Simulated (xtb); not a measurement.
Input file for xtb: GFN-FF on C3H10O2 (a complex), monomers drawn apart or pushed together.

```
$ xtb mol.xyz --gfnff --sp --chrg 0 --uhf 0
15

O     -0.50999344    -0.24998942     0.81977079
H     -0.89635129     0.48937373     0.34103602
H     -0.84043481    -0.16947427     1.73175371
C      1.09996339    -1.16616867     4.19754107
C      0.19178168     0.00617420     4.53586695
C      0.76239581     1.33918757     4.09184059
O     -1.08726252    -0.13038718     3.87768274
H      2.06233671    -1.06285767     4.70267636
H      1.27227254    -1.21309185     3.12110111
H      0.65689153    -2.11213379     4.51969293
H      0.01473489     0.03267477     5.61785033
H      0.07038376     2.14833184     4.32706038
H      0.94162697     1.33186796     3.01544936
H      1.70793179     1.53301773     4.59999049
H     -1.47585919    -0.97518086     4.13159754
```

The log:

```
[...]
           -------------------------------------------------
          |                Calculation Setup                |
           -------------------------------------------------



molecular fragmentation (1/2 indicates fragments):
111222222222222
# atoms in fragment 1/2:     3    12
 fragment masses (1/2) :       18.02       60.10
CMA distance (Bohr)    :   6.452
constraining FC (au)   :  0.0500

          ==================== Thresholds ====================
          CN  :   150.00000
          rep :   500.00000
          disp:  2500.00000
          HB1 :   250.00000
          HB2 :   450.00000

          Pauling EN used:
          Z : 1  EN :  2.20
          Z : 6  EN :  2.55
          Z : 8  EN :  3.44
          electric field strengths (au): 0.000

           -------------------------------------------------
          |           Force Field Initialization            |
           -------------------------------------------------

          distances ...
          ----------------------------------------
          generating topology and atomic info file ...
          pair mat ...
          computing topology distances matrix with Floyd-Warshall algo ...
          making topology EEQ charges ...
          #fragments for EEQ constrain: 2
          ----------------------------------------
          generating topology and atomic info file ...
          pair mat ...
          computing topology distances matrix with Floyd-Warshall algo ...
          making topology EEQ charges ...
          rings ...
          # BATM   72
          # H in HB   3

  atom   neighbors  erfCN metchar sp-hybrid imet pi  qest     coordinates
    1  O       2    1.91   0.00         3    0    0  -0.571   -0.963748   -0.472412    1.549142
    2  H       1    0.97   0.00         0    0    0   0.285   -1.693858    0.924782    0.644465
    3  H       1    0.97   0.01         0    0    0   0.285   -1.588192   -0.320260    3.272540
    4  C       4    3.49   0.00         3    0    0  -0.060    2.078630   -2.203739    7.932203
    5  C       4    3.48   0.00         3    0    0   0.086    0.362415    0.011668    8.571546
    6  C       4    3.49   0.00         3    0    0  -0.060    1.440719    2.530698    7.732458
    7  O       2    1.91   0.00         3    0    0  -0.447   -2.054628   -0.246396    7.327758
    8  H       1    0.97   0.00         0    0    0   0.039    3.897252   -2.008510    8.886770
    9  H       1    0.97   0.00         0    0    0   0.039    2.404247   -2.292411    5.898026
   10  H       1    0.97   0.00         0    0    0   0.039    1.241345   -3.991354    8.540982
   11  H       1    0.97   0.00         0    0    0   0.030    0.027845    0.061746   10.616199
   12  H       1    0.97   0.00         0    0    0   0.039    0.133006    4.059759    8.176959
   13  H       1    0.97   0.00         0    0    0   0.039    1.779417    2.516866    5.698373
   14  H       1    0.97   0.00         0    0    0   0.039    3.227523    2.896984    8.692722
   15  H       1    0.97   0.00         0    0    0   0.218   -2.788970   -1.842825    7.807588

          #atoms :   15
          #bonds :   13
          #angl  :   20
          #tors  :   21
          #nmol  :   2
          #optfrag :   2
           -------------------------------------------------
          |                   G F N - F F                   |
          |          A general generic force-field          |
          |                  Version 1.0.3                  |
           -------------------------------------------------
          Number of HB bonds (bound hydrogen)     0
          Number of HB bonds (unbound hydrogen)   18
Note: The following floating-point exceptions are signalling: IEEE_UNDERFLOW_FLAG IEEE_DENORMAL
normal termination of xtb
          Number of XB bonds                      0

 E+G (total)                   0 d,  0 h,  0 min,  0.000 sec
 distance/D3 list               ...        0 min,  0.000 sec (  0.664%)
 non bonded repulsion           ...        0 min,  0.000 sec ( 22.137%)
 dCN                            ...        0 min,  0.000 sec (  8.285%)
 EEQ energy and q               ...        0 min,  0.000 sec ( 10.940%)
 D3                             ...        0 min,  0.000 sec ( 13.499%)
 EEQ gradient                   ...        0 min,  0.000 sec (  4.341%)
 bonds                          ...        0 min,  0.000 sec (  7.070%)
 bend and torsion               ...        0 min,  0.000 sec (  9.312%)
 bonded ATM                     ...        0 min,  0.000 sec (  4.892%)
 HB/XB (incl list setup)        ...        0 min,  0.000 sec ( 15.071%)

         :::::::::::::::::::::::::::::::::::::::::::::::::::::
         ::                     SUMMARY                     ::
         :::::::::::::::::::::::::::::::::::::::::::::::::::::
         :: total energy              -2.014070995969 Eh    ::
         :: gradient norm              0.033044967876 Eh/a0 ::
         ::.................................................::
         :: bond energy               -1.978101861872 Eh    ::
         :: angle energy               0.001606094486 Eh    ::
         :: torsion energy             0.000029813767 Eh    ::
         :: repulsion energy           0.129589875201 Eh    ::
         :: electrostat energy        -0.157179989283 Eh    ::
         :: dispersion energy         -0.005708684690 Eh    ::
         :: HB energy                 -0.003876138885 Eh    ::
         :: XB energy                  0.000000000000 Eh    ::
         :: bonded atm energy         -0.000430104694 Eh    ::
         :: external energy            0.000000000000 Eh    ::
         :: add. restraining           0.000000000000 Eh    ::
         :: total charge               0.000000000000 e     ::
         :::::::::::::::::::::::::::::::::::::::::::::::::::::

           -------------------------------------------------
          |                Property Printout                |
           -------------------------------------------------

molecular dipole:
                 x           y           z       tot (Debye)
 q only:        0.193       0.212       0.573       1.629

           -------------------------------------------------
          | TOTAL ENERGY               -2.014070995969 Eh   |
          | GRADIENT NORM               0.033044967876 Eh/α |
           -------------------------------------------------
########################################################################
[WARNING] Runtime exception occurred
-1- gfnff_setup: Could not read topology file.
########################################################################

------------------------------------------------------------------------
------------------------------------------------------------------------
 total:
 SCF:
```

The run finished.

Cost: very roughly 0.020 core-seconds.
